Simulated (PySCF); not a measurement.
Gas-phase reaction: In(CH3)3.NH3 + 2 N2H2 → InH + N2 + 3 CH3NH2

Method: PySCF energies plus ideal-gas RRHO corrections (1 bar). † marks an energy on the PBE0/def2-TZVP geometry and frequencies. MP2 and CCSD(T) freeze the core. All species are closed-shell singlets. B3LYP is the form with VWN-RPA correlation. In: scalar-relativistic def2 core potential, no spin-orbit coupling. Adducts (In(CH3)3.NH3) have no counterpoise correction, and HF, PBE, BLYP, B3LYP and PBE0 lack dispersion. In(CH3)3.NH3, InH: computed as isolated molecules; such fragments, hydroxides, amides, oligomers or adducts are transient or little studied in the gas. MP2 isn't extrapolated to the basis-set limit; its ΔH°(298 K) is -249.2 kJ in def2-SVP and -233.7 kJ in def2-TZVPP. CCSD(T) isn't extrapolated to the basis-set limit. The harmonic model lacks anharmonicity and excited electronic states, which grow with temperature; levels with a mode under 35 cm⁻¹ are left out. Internal rotation in CH3NH2 is treated as a harmonic vibration of one conformer, which makes the entropy rough. Soft modes under 120 cm⁻¹ make the harmonic entropy rough for In(CH3)3.NH3.

ΔH° and ΔS° at 298 K: B3LYP/def2-TZVP† -274 kJ, 227 J/K; BLYP/def2-TZVP† -270 kJ, 227 J/K; CCSD(T)/def2-SVP† -246 kJ, 227 J/K; MP2/def2-SVP† -249 kJ, 227 J/K.

With the heat capacities included, give log10 K (1 bar) at 1000, 1400, 1600, 1800, 2000 K from B3LYP/def2-TZVP†, BLYP/def2-TZVP†, CCSD(T)/def2-SVP†, MP2/def2-SVP†.


| T (K) | B3LYP/def2-TZVP† | BLYP/def2-TZVP† | CCSD(T)/def2-SVP† | MP2/def2-SVP† |
|---|---|---|---|---|
| 1000 | 25.2 | 25.0 | 23.7 | 23.9 |
| 1400 | 20.7 | 20.6 | 19.7 | 19.8 |
| 1600 | 19.3 | 19.2 | 18.4 | 18.5 |
| 1800 | 18.1 | 18.0 | 17.3 | 17.4 |
| 2000 | 17.2 | 17.1 | 16.5 | 16.6 |
